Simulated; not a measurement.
DFT, PBE, plane waves, the program's default PAW files: LaInO3, supercell, atoms displaced (from the phase in space group 62, mp-11623) (O12In4La4), 20 atoms. Basis and mesh were picked for this test and aren't claimed converged.

| Property | Result |
|---|---|
| cell | 5.95, 8.25, 5.74 Å; 90, 90, 90° |
| distance to the nearest atom | 2.06 to 2.39 Å |
| task | single point |
| k mesh | 4×4×4 |
| hamiltonian.xc | pbe |
| kind of files | paw |
| scf.occupations.method | fermi_dirac |
| scf.occupations.width | 0.05 eV |
| output.forces | true |
| binding of workers (--pin) | off |
| k-point pools (--kpoint-pools) | 1 |
| memory maximum (--max-ram) | 8GiB |
| accuracy | medium (default) |
| basis.precision | auto (default) |
| basis.xc_grid | 2 (default) |
| scf.eigensolver.kind | auto (default) |
| scf.mixing.algorithm | auto (default) |
| scf.mixing.preconditioner | auto (default) |
| scf.convergence.dr2_threshold | 2.81894e-07 (default) |
| scf.lower_state_search | light (default) |
| k-points after symmetry | 36 |
| bands at the start | 104 |
| electrons | 168 |
| plane waves at Γ | 5511 |
| cutoff (eV) | 420 |
| FFT grid | 40×60×40 |
| symmetry operations | 1 |

One run each. The counts of a restarted run leave out the earlier run.

All on 4 threads. Base settings, kept where nothing else is said: earlier_run = none (default) (scf.initial_density.chi_scale, scf.initial_density.normalization, checkpoint.read, checkpoint.density_extrapolation, kpoints.initial_grid not set). The settings tried:
- checkpoint.read = first.ck, earlier_run = first_atom_moved_ang=0 orbitals_saved=false scf.convergence.dr2_threshold=0.001
- checkpoint.read = first.ck, earlier_run = first_atom_moved_ang=0.03 orbitals_saved=false
- checkpoint.read = first.ck, earlier_run = first_atom_moved_ang=0 orbitals_saved=true scf.convergence.dr2_threshold=0.001
- kpoints.initial_grid = auto
- checkpoint.read = first.ck, earlier_run = first_atom_moved_ang=0.3 orbitals_saved=false
- checkpoint.read = first.ck, earlier_run = first_atom_moved_ang=0.1 orbitals_saved=false, checkpoint.density_extrapolation = follow_atoms
- scf.initial_density.chi_scale = 0.1
- checkpoint.read = first.ck, earlier_run = first_atom_moved_ang=0.1 orbitals_saved=false, checkpoint.density_extrapolation = none
- checkpoint.read = first.ck, earlier_run = first_atom_moved_ang=0.03 orbitals_saved=true, checkpoint.density_extrapolation = none
- the base settings
- checkpoint.read = first.ck, earlier_run = first_atom_moved_ang=0 orbitals_saved=false hamiltonian.xc=lda
- checkpoint.read = first.ck, earlier_run = first_atom_moved_ang=0 orbitals_saved=false kpoints.mp_grid.grid=2×2×2
- checkpoint.read = first.ck, earlier_run = first_atom_moved_ang=0.1 orbitals_saved=false
- scf.initial_density.chi_scale = 0, scf.initial_density.normalization = cell

Q: Which settings need the fewest SCF iterations (all cycles of the run, searches included), which the most, and do any fail to converge?

A: Fewest SCF iterations (all cycles of the run, searches included), with those close behind: checkpoint.read = first.ck, earlier_run = first_atom_moved_ang=0 orbitals_saved=false scf.convergence.dr2_threshold=0.001 (4); checkpoint.read = first.ck, earlier_run = first_atom_moved_ang=0 orbitals_saved=true scf.convergence.dr2_threshold=0.001 (4); checkpoint.read = first.ck, earlier_run = first_atom_moved_ang=0 orbitals_saved=false kpoints.mp_grid.grid=2×2×2 (6); the base settings (7); checkpoint.read = first.ck, earlier_run = first_atom_moved_ang=0.03 orbitals_saved=false (7). Most among those that reach the base run's result: kpoints.initial_grid = auto (14); scf.initial_density.chi_scale = 0, scf.initial_density.normalization = cell (12); checkpoint.read = first.ck, earlier_run = first_atom_moved_ang=0.1 orbitals_saved=false, checkpoint.density_extrapolation = none (11); scf.initial_density.chi_scale = 0.1 (11). All converged.

```json
[
 {"setting": "checkpoint.read = first.ck, earlier_run = first_atom_moved_ang=0 orbitals_saved=false scf.convergence.dr2_threshold=0.001", "SCF iterations (all cycles of the run, searches included)": "4", "applications of H to a band": "64011", "end": "converged"},
 {"setting": "checkpoint.read = first.ck, earlier_run = first_atom_moved_ang=0 orbitals_saved=true scf.convergence.dr2_threshold=0.001", "SCF iterations (all cycles of the run, searches included)": "4", "applications of H to a band": "47300", "end": "converged"},
 {"setting": "checkpoint.read = first.ck, earlier_run = first_atom_moved_ang=0 orbitals_saved=false kpoints.mp_grid.grid=2×2×2", "SCF iterations (all cycles of the run, searches included)": "6", "applications of H to a band": "74029", "end": "converged"},
 {"setting": "the base settings", "SCF iterations (all cycles of the run, searches included)": "7", "applications of H to a band": "61935", "end": "converged"},
 {"setting": "checkpoint.read = first.ck, earlier_run = first_atom_moved_ang=0.03 orbitals_saved=false", "SCF iterations (all cycles of the run, searches included)": "7", "applications of H to a band": "67550", "end": "converged"},
 {"setting": "checkpoint.read = first.ck, earlier_run = first_atom_moved_ang=0.1 orbitals_saved=false", "SCF iterations (all cycles of the run, searches included)": "8", "applications of H to a band": "73825", "end": "converged"},
 {"setting": "checkpoint.read = first.ck, earlier_run = first_atom_moved_ang=0.1 orbitals_saved=false, checkpoint.density_extrapolation = follow_atoms", "SCF iterations (all cycles of the run, searches included)": "8", "applications of H to a band": "73825", "end": "converged"},
 {"setting": "checkpoint.read = first.ck, earlier_run = first_atom_moved_ang=0.3 orbitals_saved=false", "SCF iterations (all cycles of the run, searches included)": "9", "applications of H to a band": "80878", "end": "converged"},
 {"setting": "checkpoint.read = first.ck, earlier_run = first_atom_moved_ang=0 orbitals_saved=false hamiltonian.xc=lda", "SCF iterations (all cycles of the run, searches included)": "9", "applications of H to a band": "80209", "end": "converged"},
 {"setting": "checkpoint.read = first.ck, earlier_run = first_atom_moved_ang=0.03 orbitals_saved=true, checkpoint.density_extrapolation = none", "SCF iterations (all cycles of the run, searches included)": "10", "applications of H to a band": "89394", "end": "converged"},
 {"setting": "scf.initial_density.chi_scale = 0.1", "SCF iterations (all cycles of the run, searches included)": "11", "applications of H to a band": "88732", "end": "converged"},
 {"setting": "checkpoint.read = first.ck, earlier_run = first_atom_moved_ang=0.1 orbitals_saved=false, checkpoint.density_extrapolation = none", "SCF iterations (all cycles of the run, searches included)": "11", "applications of H to a band": "89003", "end": "converged"},
 {"setting": "scf.initial_density.chi_scale = 0, scf.initial_density.normalization = cell", "SCF iterations (all cycles of the run, searches included)": "12", "applications of H to a band": "112771", "end": "converged"},
 {"setting": "kpoints.initial_grid = auto", "SCF iterations (all cycles of the run, searches included)": "14", "applications of H to a band": "82686", "end": "converged"}
]
```

Keys are those of the program.
